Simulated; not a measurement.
## Se on Ru(0001): change of the work function

Aim: the work function of Ru(0001) at several coverages of Se (fcc site), and the dipole that each adsorbate carries.

Calculated with an electronic-structure code; plane-wave DFT, PBE, built-in PAW.

## 1. Starting point

The cell holds 4 atoms: 4 Ru. Cell: a = 2.700 Å, b = 2.700 Å, c = 24.415 Å, α = 90.0°, β = 90.0°, γ = 60.0°. Vacuum lies along c.

As a file:

```cif
data_structure
_symmetry_space_group_name_H-M 'P 1'
_symmetry_Int_Tables_number 1
_cell_length_a 2.7000
_cell_length_b 2.7000
_cell_length_c 24.4152
_cell_angle_alpha 90.000
_cell_angle_beta 90.000
_cell_angle_gamma 60.000
_cell_volume 154.14
loop_
_atom_site_label
_atom_site_type_symbol
_atom_site_fract_x
_atom_site_fract_y
_atom_site_fract_z
_atom_site_occupancy
Ru1 Ru 0.66667 0.66667 0.36862 1
Ru2 Ru 0.00000 0.00000 0.45621 1
Ru3 Ru 0.66667 0.66667 0.54379 1
Ru4 Ru 0.00000 0.00000 0.63138 1
```

## 2. The clean slab

The bare slab comes first, as the zero from which every change is counted. The two lowest layers are held at bulk places and the upper ones relax. The dipole correction removes the false field that a one-sided slab makes across the periodic vacuum, so each face gets a flat vacuum level of its own.

Input file input.yaml:

```yaml
crystal:
  lattice:
    - [2.7, 0.0, 0.0]
    - [1.35, 2.3382685902, 0.0]
    - [0.0, 0.0, 24.4152]
  atoms:
    - { symbol: Ru, position: [0.6666666667, 0.6666666667, 0.3686228251] }
    - { symbol: Ru, position: [0.0, 0.0, 0.4562076084] }
    - { symbol: Ru, position: [0.6666666667, 0.6666666667, 0.5437923916] }
    - { symbol: Ru, position: [0.0, 0.0, 0.6313771749] }
kpoints:
  mp_grid: { grid: [13, 13, 1] }
hamiltonian:
  xc: pbe
scf:
  occupations: { method: fermi_dirac, width: 0.1 }
  convergence: { dr2_threshold: 1.0e-08 }
efield:
  axis: 3
  dipole_correction: true
  ramp_position: 0.97
  ramp_width: 0.06
relax:
  f_tol: 0.02
  max_steps: 60
  constraints: [{ sites: [0, 1] }]
output:
  write_potential: true
  write_density: true
  volumetric_format: npy
```

Command:

```
$ dft run input.yaml --threads 4 --pin off --max-ram 12288MiB --backend cpu --events-out ev --progress --plain --runs-dir out
```

Numbers of over 12 decimals in the logs are rounded to 6 here.

The log of the run:

```text
Engine: dft, aarch64-unknown-linux-gnu
Pseudopotentials: kind: paw
Pseudopotential: Ru, paw, valence charge 16, recommended cutoff 420 eV (normal), Ru.paw
Functional definition: PBE
  parameter kappa = 0.804
  parameter beta = 0.066725
  exchange = pbe_x(kappa = kappa, mu = beta*pi^2/3)
  correlation = pbe_c(beta = beta)
Crystal: 4 atoms, lattice volume = 154.141 Å³
Basis set: ecut = 420 eV, 3063 PW (Γ), exchange–correlation on 40×40×360 points (8 copies of the dense FFT grid, shifted against one another)
Bands: 39, of which v1, the nominal top of the filled ones, is band 32 counted from 1 (31 counted from 0)
Symmetry: 6 space group operations
k-points: 21 of 169 (time reversal used)
Non-local potential: Ru, projectors of the file, l = 0: 3, l = 1: 2, l = 2: 2, l = 3: 1
PAW form: soft (Blöchl's): semilocal exchange-correlation on the pseudo side does not see the compensation charge
PAW one-centre angular grid: Ru, 590 points (default); XC on 64 Gauss nodes
Initial density: superposition of atomic densities (neutral atoms: chi_scale 0, normalization atom), corrected by the library's trained network
Initial wavefunctions: pseudopotential atomic-orbital guess
Functional: x = pbe(κ = 0.804, μ = 0.219515), c = pbe(β = 0.066725)
SCF iter   1: F=—  HF=-23512.720402 eV  |F-HF|=—  |Δ(HF+E_count)|=         —  Δρ=7.21e-3  dr2=2.92e-1  ethr=1.77e-3  p=0.000 e·Å  D=2.55e-14 V/Å  ΔV_dip=-0.00 eV  dr2_dipole=1.56e-7  V_vac-E_F(+/−)=4.74/4.74 eV  ⟨swp⟩=7.6  Hψ=3643  notcnv=0
efield: sawtooth ramp at fractional position 0.9700 (set: `efield.ramp_position`, or a place that a band, a saddle search or an elastic batch's reference lends), width 0.0600; the density the first Hamiltonian is built on has a dipole p = 0.000 e·Å; the dipole correction subtracts the counter field D = 2.55e-14 V/Å, which shifts the + side's vacuum level by -0.00 eV against the − side's; the planar-averaged density in the ramp window peaks in size at 5.1e-6 e/Å³
preconditioner: auto → LDOS  [metal: Δε(μ)=0.017 eV  Ē_g=4.714 eV  σ=0.100 eV  W_gap=0.04  n_scr=18 (ndim 8)  ℏωp=16.9 eV  f_vac=0.584  D(μ)=4.86/eV (n_scr^D=18)  β→1.0]
SCF iter   2: F=—  HF=-23512.718036 eV  |F-HF|=—  |Δ(HF+E_count)|=   2.37e-3  Δρ=2.12e-3  dr2=1.05e-2  ethr=4.56e-4  p=0.000 e·Å  D=5.18e-6 V/Å  ΔV_dip=-0.00 eV  dr2_dipole=1.82e-9  V_vac-E_F(+/−)=4.99/4.99 eV  ⟨swp⟩=1.2  Hψ=993  notcnv=0
SCF iter   3: F=—  HF=-23512.716639 eV  |F-HF|=—  |Δ(HF+E_count)|=   1.40e-3  Δρ=6.12e-4  dr2=8.22e-4  ethr=1.63e-5  p=0.000 e·Å  D=1.15e-5 V/Å  ΔV_dip=-0.00 eV  dr2_dipole=2.13e-7  V_vac-E_F(+/−)=5.04/5.04 eV  ⟨swp⟩=2.3  Hψ=1371  notcnv=0
SCF iter   4: F=—  HF=-23512.716589 eV  |F-HF|=—  |Δ(HF+E_count)|=   5.04e-5  Δρ=1.81e-4  dr2=1.93e-4  ethr=1.28e-6  p=-0.000 e·Å  D=-3.23e-6 V/Å  ΔV_dip=0.00 eV  dr2_dipole=9.99e-8  V_vac-E_F(+/−)=5.06/5.06 eV  ⟨swp⟩=2.1  Hψ=1241  notcnv=0
SCF iter   5: F=—  HF=-23512.716566 eV  |F-HF|=—  |Δ(HF+E_count)|=   2.24e-5  Δρ=7.56e-5  dr2=1.96e-5  ethr=3.02e-7  p=0.000 e·Å  D=1.91e-6 V/Å  ΔV_dip=-0.00 eV  dr2_dipole=1.49e-9  V_vac-E_F(+/−)=5.07/5.07 eV  ⟨swp⟩=3.3  Hψ=1516  notcnv=0
SCF iter   6: F=—  HF=-23512.716563 eV  |F-HF|=—  |Δ(HF+E_count)|=   3.48e-6  Δρ=2.78e-5  dr2=1.72e-6  ethr=3.06e-8  p=-0.000 e·Å  D=-7.33e-7 V/Å  ΔV_dip=0.00 eV  dr2_dipole=7.78e-10  V_vac-E_F(+/−)=5.08/5.08 eV  ⟨swp⟩=2.2  Hψ=1233  notcnv=0
SCF iter   7: F=—  HF=-23512.716565 eV  |F-HF|=—  |Δ(HF+E_count)|=   1.72e-6  Δρ=9.74e-6  dr2=1.48e-7  ethr=2.69e-9  p=-0.000 e·Å  D=-5.60e-7 V/Å  ΔV_dip=0.00 eV  dr2_dipole=2.97e-14  V_vac-E_F(+/−)=5.08/5.08 eV  ⟨swp⟩=2.7  Hψ=1590  notcnv=0
SCF iter   8: F=—  HF=-23512.716565 eV  |F-HF|=—  |Δ(HF+E_count)|=   3.56e-7  Δρ=2.95e-6  dr2=1.12e-8  ethr=2.32e-10  p=-0.000 e·Å  D=-3.49e-8 V/Å  ΔV_dip=0.00 eV  dr2_dipole=1.59e-13  V_vac-E_F(+/−)=5.08/5.08 eV  ⟨swp⟩=2.6  Hψ=1366  notcnv=0
SCF iter   9: F=-23512.716565 eV  HF=-23512.716565 eV  |F-HF|=3.58e-9  |Δ(HF+E_count)|=   3.47e-8  Δρ=6.53e-7  dr2=8.38e-10  ethr=1.56e-11  p=-0.000 e·Å  D=-1.31e-7 V/Å  ΔV_dip=0.00 eV  dr2_dipole=9.49e-12  V_vac-E_F(+/−)=5.08/5.08 eV  ⟨swp⟩=10.1  Hψ=5922  notcnv=0
SCF 1 converged in 9 iterations: F = -23512.716565 eV  dr2 = 8.38e-10
  greatest PAW one-centre occupation: 0.998 electrons in one spin orbital (limit 2), on the Ru atom at site 3 (counted from 0), in its partial waves of l = 0
relax step   1: F+E_penalty+E_count = -23512.71656510 eV  Δ(F+E_penalty+E_count) = +0.000e0 eV  max|allowed force component| = 5.687e-1 eV/Å  Δτ_max = 0.0000 Å  (9 SCF iters, accepted)
Initial density: handed on by an earlier stage of this run
Initial wavefunctions: those handed on with the density
iter 1 solved again at ethr=3.28e-4 eV; its pass at ethr=3.10e-3 eV (dr2=2.10e-1 eV) is discarded
SCF iter   1: F=—  HF=-23512.734557 eV  |F-HF|=—  |Δ(HF+E_count)|=         —  Δρ=4.55e-3  dr2=1.86e-1  ethr=3.28e-4  p=-0.000 e·Å  D=-1.64e-8 V/Å  ΔV_dip=0.00 eV  dr2_dipole=5.81e-2  V_vac-E_F(+/−)=5.07/5.07 eV  ⟨swp⟩=1.4  Hψ=2543  notcnv=0
efield: sawtooth ramp at fractional position 0.9700 (set: `efield.ramp_position`, or a place that a band, a saddle search or an elastic batch's reference lends), width 0.0600; the density the first Hamiltonian is built on has a dipole p = -0.000 e·Å; the dipole correction subtracts the counter field D = -1.64e-8 V/Å, which shifts the + side's vacuum level by +0.00 eV against the − side's; the planar-averaged density in the ramp window peaks in size at 1.2e-6 e/Å³
preconditioner: auto → LDOS  [metal: Δε(μ)=0.006 eV  Ē_g=4.782 eV  σ=0.100 eV  W_gap=0.01  n_scr=18 (ndim 8)  ℏωp=16.9 eV  f_vac=0.589  D(μ)=4.90/eV (n_scr^D=18)  β→1.0]
SCF iter   2: F=—  HF=-23512.731296 eV  |F-HF|=—  |Δ(HF+E_count)|=   3.26e-3  Δρ=1.54e-3  dr2=8.45e-3  ethr=2.91e-4  p=0.001 e·Å  D=1.44e-3 V/Å  ΔV_dip=-0.04 eV  dr2_dipole=7.65e-4  V_vac-E_F(+/−)=5.02/5.06 eV  ⟨swp⟩=1.8  Hψ=925  notcnv=0
SCF iter   3: F=—  HF=-23512.731483 eV  |F-HF|=—  |Δ(HF+E_count)|=   1.87e-4  Δρ=1.65e-3  dr2=1.01e-2  ethr=1.32e-5  p=0.002 e·Å  D=1.86e-3 V/Å  ΔV_dip=-0.05 eV  dr2_dipole=1.82e-4  V_vac-E_F(+/−)=5.02/5.07 eV  ⟨swp⟩=3.0  Hψ=1759  notcnv=0
SCF iter   4: F=—  HF=-23512.729034 eV  |F-HF|=—  |Δ(HF+E_count)|=   2.45e-3  Δρ=2.70e-4  dr2=2.25e-4  ethr=1.32e-5  p=0.002 e·Å  D=1.79e-3 V/Å  ΔV_dip=-0.04 eV  dr2_dipole=1.54e-5  V_vac-E_F(+/−)=5.02/5.06 eV  ⟨swp⟩=2.4  Hψ=1265  notcnv=0
SCF iter   5: F=—  HF=-23512.728993 eV  |F-HF|=—  |Δ(HF+E_count)|=   4.01e-5  Δρ=6.51e-5  dr2=1.55e-5  ethr=3.52e-7  p=0.001 e·Å  D=1.73e-3 V/Å  ΔV_dip=-0.04 eV  dr2_dipole=4.01e-7  V_vac-E_F(+/−)=5.02/5.06 eV  ⟨swp⟩=3.1  Hψ=1625  notcnv=0
SCF iter   6: F=—  HF=-23512.729002 eV  |F-HF|=—  |Δ(HF+E_count)|=   8.14e-6  Δρ=2.78e-5  dr2=1.49e-6  ethr=2.41e-8  p=0.002 e·Å  D=1.76e-3 V/Å  ΔV_dip=-0.04 eV  dr2_dipole=2.31e-8  V_vac-E_F(+/−)=5.02/5.06 eV  ⟨swp⟩=2.4  Hψ=1314  notcnv=0
SCF iter   7: F=—  HF=-23512.729002 eV  |F-HF|=—  |Δ(HF+E_count)|=   8.52e-7  Δρ=7.79e-6  dr2=1.88e-7  ethr=2.33e-9  p=0.002 e·Å  D=1.79e-3 V/Å  ΔV_dip=-0.04 eV  dr2_dipole=6.00e-9  V_vac-E_F(+/−)=5.01/5.06 eV  ⟨swp⟩=3.0  Hψ=1526  notcnv=0
SCF iter   8: F=—  HF=-23512.729003 eV  |F-HF|=—  |Δ(HF+E_count)|=   1.32e-7  Δρ=2.85e-6  dr2=2.67e-8  ethr=2.94e-10  p=0.002 e·Å  D=1.79e-3 V/Å  ΔV_dip=-0.04 eV  dr2_dipole=5.35e-11  V_vac-E_F(+/−)=5.01/5.06 eV  ⟨swp⟩=2.5  Hψ=1352  notcnv=0
SCF iter   9: F=-23512.729003 eV  HF=-23512.729003 eV  |F-HF|=7.77e-9  |Δ(HF+E_count)|=   7.55e-8  Δρ=1.13e-6  dr2=3.58e-9  ethr=1.56e-11  p=0.002 e·Å  D=1.80e-3 V/Å  ΔV_dip=-0.04 eV  dr2_dipole=3.40e-10  V_vac-E_F(+/−)=5.01/5.06 eV  ⟨swp⟩=10.7  Hψ=6234  notcnv=0
SCF 2 converged in 9 iterations: F = -23512.729003 eV  dr2 = 3.58e-9
relax step   2: F+E_penalty+E_count = -23512.72900266 eV  Δ(F+E_penalty+E_count) = -1.244e-2 eV  max|allowed force component| = 2.629e-1 eV/Å  Δτ_max = 0.0691 Å  (9 SCF iters, accepted)
SCF iter   1: F=—  HF=-23512.733546 eV  |F-HF|=—  |Δ(HF+E_count)|=         —  Δρ=2.32e-3  dr2=4.65e-2  ethr=6.05e-4  p=0.002 e·Å  D=1.80e-3 V/Å  ΔV_dip=-0.04 eV  dr2_dipole=1.26e-2  V_vac-E_F(+/−)=5.02/5.06 eV  ⟨swp⟩=2.4  Hψ=1350  notcnv=0
efield: sawtooth ramp at fractional position 0.9700 (set: `efield.ramp_position`, or a place that a band, a saddle search or an elastic batch's reference lends), width 0.0600; the density the first Hamiltonian is built on has a dipole p = 0.002 e·Å; the dipole correction subtracts the counter field D = 1.80e-3 V/Å, which shifts the + side's vacuum level by -0.04 eV against the − side's; the planar-averaged density in the ramp window peaks in size at 1.5e-6 e/Å³
preconditioner: auto → LDOS  [metal: Δε(μ)=0.016 eV  Ē_g=4.749 eV  σ=0.100 eV  W_gap=0.04  n_scr=18 (ndim 8)  ℏωp=16.9 eV  f_vac=0.586  D(μ)=4.94/eV (n_scr^D=18)  β→1.0]
SCF iter   2: F=—  HF=-23512.732789 eV  |F-HF|=—  |Δ(HF+E_count)|=   7.57e-4  Δρ=7.23e-4  dr2=2.24e-3  ethr=7.27e-5  p=0.001 e·Å  D=1.69e-3 V/Å  ΔV_dip=-0.04 eV  dr2_dipole=5.51e-4  V_vac-E_F(+/−)=5.02/5.06 eV  ⟨swp⟩=1.2  Hψ=991  notcnv=0
SCF iter   3: F=—  HF=-23512.732656 eV  |F-HF|=—  |Δ(HF+E_count)|=   1.33e-4  Δρ=6.97e-4  dr2=1.49e-3  ethr=3.49e-6  p=0.001 e·Å  D=1.11e-3 V/Å  ΔV_dip=-0.03 eV  dr2_dipole=1.08e-4  V_vac-E_F(+/−)=5.03/5.06 eV  ⟨swp⟩=3.0  Hψ=1765  notcnv=0
SCF iter   4: F=—  HF=-23512.732358 eV  |F-HF|=—  |Δ(HF+E_count)|=   2.98e-4  Δρ=2.53e-4  dr2=1.97e-4  ethr=2.33e-6  p=0.001 e·Å  D=1.15e-3 V/Å  ΔV_dip=-0.03 eV  dr2_dipole=3.60e-5  V_vac-E_F(+/−)=5.03/5.06 eV  ⟨swp⟩=2.0  Hψ=1128  notcnv=0
SCF iter   5: F=—  HF=-23512.732332 eV  |F-HF|=—  |Δ(HF+E_count)|=   2.65e-5  Δρ=4.90e-5  dr2=9.78e-6  ethr=3.08e-7  p=0.001 e·Å  D=1.25e-3 V/Å  ΔV_dip=-0.03 eV  dr2_dipole=9.24e-7  V_vac-E_F(+/−)=5.03/5.06 eV  ⟨swp⟩=2.2  Hψ=1308  notcnv=0
SCF iter   6: F=—  HF=-23512.732330 eV  |F-HF|=—  |Δ(HF+E_count)|=   2.10e-6  Δρ=1.38e-5  dr2=4.37e-7  ethr=1.53e-8  p=0.001 e·Å  D=1.26e-3 V/Å  ΔV_dip=-0.03 eV  dr2_dipole=8.07e-9  V_vac-E_F(+/−)=5.03/5.06 eV  ⟨swp⟩=2.5  Hψ=1587  notcnv=0
SCF iter   7: F=—  HF=-23512.732330 eV  |F-HF|=—  |Δ(HF+E_count)|=   1.59e-7  Δρ=4.30e-6  dr2=5.39e-8  ethr=6.84e-10  p=0.001 e·Å  D=1.26e-3 V/Å  ΔV_dip=-0.03 eV  dr2_dipole=8.06e-9  V_vac-E_F(+/−)=5.03/5.06 eV  ⟨swp⟩=2.8  Hψ=1596  notcnv=0
SCF iter   8: F=-23512.732330 eV  HF=-23512.732330 eV  |F-HF|=9.12e-9  |Δ(HF+E_count)|=   4.31e-8  Δρ=1.41e-6  dr2=7.22e-9  ethr=1.56e-11  p=0.001 e·Å  D=1.26e-3 V/Å  ΔV_dip=-0.03 eV  dr2_dipole=1.61e-10  V_vac-E_F(+/−)=5.03/5.06 eV  ⟨swp⟩=11.0  Hψ=6417  notcnv=0
SCF 3 converged in 8 iterations: F = -23512.732330 eV  dr2 = 7.22e-9
relax step   3: F+E_penalty+E_count = -23512.73233009 eV  Δ(F+E_penalty+E_count) = -3.327e-3 eV  max|allowed force component| = 1.603e-2 eV/Å  Δτ_max = 0.0311 Å  (8 SCF iters, accepted)
NSCF: frozen V_eff on 21 k-points
the band table was solved once a step of the walk had ended and its energy, with any forces and stress, was formed, with the checks that follow a solve (3588 applications of the Hamiltonian). They found nothing against the state; the energy, forces and stress were not computed again (output.eigenvalues in the input reference)
WARN: The input density's exchange-correlation potential varies sharply where the density is thin. Do not read a vacuum level from v_tot or v_xc, or from such a field of the output density. On a cell that repeats whose density bears no net charge and no dipole along the vacuum's axis use v_es (v_loc + v_h of the components); under efield.dipole_correction with no amplitude use v_es + v_field, which holds any external [...]
SCF converged after 8 iterations
Free energy (F): -23512.732330 eV
Harris-Foulkes:  -23512.732330 eV  (|F-HF|=9.12e-9)
Internal energy: -23512.571401 eV  (E = F + TS)
E sigma→0 (E₀):  -23512.651866 eV
Entropy (-TS):   -0.160929 eV (-40.232 meV/atom)
Fermi energy:    5.082698 eV
Dipole field:    D = 0.001282 V/Å  (p = 0.001092 e·Å, saw-weighted, corrected)
Work function:   Φ+ = 5.0297 eV   Φ− = 5.0610 eV
Levels:          The Fermi level and band energies are counted from a zero that moves with the ramp; work functions are not
--- Per-component energies (eV) ---
  E_band       = -1381.779936
  E_kinetic    = 2053.729410
  E_local      = -108503.048941  (includes V_loc(G=0)·N_el)
  E_nonlocal   = 1374.272099
  E_hartree    = 52766.973223
  E_xc         = -759.275095
  E_vxc        = -952.836403  (∫ρ·V_xc dr)
  E_paw        = -13843.631280  (= ΣΔE_a)
  E_vpaw       = -887.854998  (= ΣTr[D̂ρ^β])
  E_aug_tail   = -0.000771  (compensation charges beyond the density's cutoff)
  E_efield     = 0.000001  (sawtooth field / dipole correction)
  E_vefield    = 0.000354  (∫n·V_field dr)
  E_ewald      = 43398.409952
  E_smearing   = -0.160929  (= −TS)
  E_closure    = -0.000000  (closes the sum)
  Σ components = -23512.732330   (vs F -23512.732330, Δ=0.00e0)
--- Forces (eV/Å), atoms counted from 1 ---
  atom   1  Ru     0.00000000     0.00000000     0.52167281
  atom   2  Ru    -0.00000000     0.00000000    -0.50687210
  atom   3  Ru    -0.00000000    -0.00000000    -0.01602522
  atom   4  Ru    -0.00000000     0.00000000     0.00121744
  max |Σ_I F_I| component: 7.07e-6 eV/Å
--- Band table (eV; the first three rows and the last of 21) ---
  k-point 0: bands = [... 28 lower, 3.1048, 3.1048, 3.3074, 4.2667, 4.2667, 5.1722, 5.2424, 5.2424, ... 3 higher]
  k-point 1: bands = [... 28 lower, 3.1072, 3.2475, 3.3708, 4.1224, 4.2142, 4.7442, 5.0216, 5.1917, ... 3 higher]
  k-point 2: bands = [... 28 lower, 3.2440, 3.4232, 3.6628, 3.6911, 4.1403, 4.2651, 4.7995, 5.1010, ... 3 higher]
  k-point 20: bands = [... 28 lower, 3.1763, 3.8359, 4.4677, 5.6416, 5.6738, 5.8513, 6.2428, 6.4258, ... 3 higher]
--- Relaxed structure (3 steps of the walk, 3 accepted, 0 SCFs on fresh bases) ---
  F+E_penalty+E_count = -23512.73233009 eV   max|allowed force component| = 1.603e-2 eV/Å
  atoms:
    - { symbol: Ru, position: [0.666667, 0.666667, 0.3686228251] }
    - { symbol: Ru, position: [0.0, 0.0, 0.456208] }
    - { symbol: Ru, position: [0.666667, 0.666667, 0.544645] }
    - { symbol: Ru, position: [-1.5625773380187427e-18, 0, 0.629821] }
```

The job ended after 8.3 s (4 threads of Arm Neoverse V2, shared host; peak memory 0.46 GiB).

The steps of the relaxation:

```csv
step,energy less that of the first step (eV),largest force component (eV/Å)
1,0.0000,0.5687
2,-0.0124,0.2629
3,-0.0158,0.0160
```

Forces are held to the 6 operations that the run works with; a distortion that breaks them can't arise in this run.

The atoms that moved most (Å):

```csv
atom,dx,dy,dz,length
Ru4,0.000,0.000,-0.038,0.038
Ru3,0.000,0.000,0.021,0.021
```

This step gave:

| Quantity | Value |
| --- | --- |
| energy at zero smearing | -23512.6519 eV |
| work function, upper face | 5.030 eV |
| work function, lower face | 5.061 eV |
| dipole along the normal | 0.001092 e·Å |
| step between the vacuum levels | -0.03130 eV |

Running mean over 2.138 Å of the planar mean; the ramp of the sawtooth is left out. Table of electron's electrostatic potential energy less the Fermi level by z:

z (Å), electron's electrostatic potential energy less the Fermi level (eV) and a bar from the least value:
```
        3        5.1 ##############################
        4        5.1 ##############################
        5        5.1 ##############################
        6        5.0 ##############################
        7        3.9 ############################
        8       -6.3 #############
        9      -14.3 ##
       10      -14.7 #
       11      -14.8 #
       12      -14.6 #
       13      -14.9 #
       14      -15.5 
       15      -14.9 #
       16      -11.4 ######
       17        1.9 #########################
       18        4.8 ##############################
       19        5.0 ##############################
       20        5.0 ##############################
       21        5.0 ##############################
```

The relaxation took 3 steps and lowered the energy by 0.016 eV; the largest force on the free atoms ends at 0.016 eV/Å.

The work function of the upper face is 5.03 eV.

(Continued in part 2 of 5.)

[Logs are printed without paths, hosts, clocks, repeated set-up lines and the standing remarks that a program may print on its own settings, such as how far it seeks lower states.]

[Hosts, paths, dates, database ids (printed as entryN), source tags and the programs' standing remarks are cut or masked in the printed files.]

[Maps of the electrostatic potential energy from the program leave out the sawtooth potential of an applied field or a dipole correction, so their vacuum need not be flat; planar profiles and work functions include it.]
